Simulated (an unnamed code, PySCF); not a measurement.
Species: AlF, charge 0, multiplicity 3. This is an excited triplet: at this geometry the singlet lies 3.28 eV lower at CCSD(T)/CBS(aug-cc-pV(T+d)Z,aug-cc-pV(Q+d)Z). 
Structure (B3LYP-D3(BJ)/def2-TZVP (unnamed code) minimum search):
```
Al
F 1 1.6659
```
Charge 0, spin multiplicity 3.

Total electronic energies in hartree. Valence correlation only, unless marked. Open shells are spin-unrestricted. Spin-orbit coupling is left out. No relativistic terms. CBS(X,Y): correlation extrapolated as X^-3; Hartree-Fock from the larger set (for Q and 5 zeta extrapolated as (X+1)exp(-9√X)). The bracket is a focal-point correction in the basis named.

```tsv
level	program	energy (Eh)
HF/def2-SVP	unnamed code	-341.16632
HF/cc-pwCVTZ	unnamed code	-341.38731
RI-HF/cc-pV(T+d)Z	unnamed code	-341.38565
r2SCAN-D3(BJ)/def2-TZVPD	unnamed code + dftd3	-342.20464
BHLYP-D3(BJ)/def2-TZVPD	unnamed code + dftd3	-342.23466
TPSSh-D4/def2-TZVPD	PySCF + dftd4	-342.27608
MN15/def2-TZVPD	PySCF	-342.08285
B2PLYP-D3(BJ)/def2-TZVPD	unnamed code + dftd3	-342.10208
RPA@PBE/cc-pV(T+d)Z	unnamed code	-341.82252
MP2/def2-SVP	unnamed code	-341.37733
MP2/aug-cc-pV(T+d)Z	unnamed code	-341.68234
MP2/cc-pwCVTZ	unnamed code	-341.67978
MP2/cc-pV(Q+d)Z	unnamed code	-341.71087
MP2/CBS(def2-TZVPP,def2-QZVPP)	unnamed code	-341.7320
CCSD/6-31G*	unnamed code	-341.51395
CCSD/cc-pwCVTZ	unnamed code	-341.68040
CCSD(T)/cc-pV(D+d)Z	unnamed code	-341.55855
CCSD(T)/def2-QZVPP	unnamed code	-341.72185
CCSDT/cc-pV(D+d)Z	unnamed code	-341.55890
RI-MP2/CBS(cc-pV(T+d)Z,cc-pV(Q+d)Z)+[CCSD(T)-MP2]/cc-pV(Q+d)Z	unnamed code	-341.7401
RI-MP2/CBS(def2-TZVPPD,def2-QZVPPD)+[CCSD(T)-MP2]/def2-QZVPPD	unnamed code	-341.7412
CCSD(T)/CBS(aug-cc-pV(T+d)Z,aug-cc-pV(Q+d)Z)	unnamed code	-341.7408
CCSD(T)/CBS(cc-pV(Q+d)Z,cc-pV(5+d)Z)	unnamed code	-341.7445
```

Totals of different functionals don't rank their quality; only differences between species are comparable.
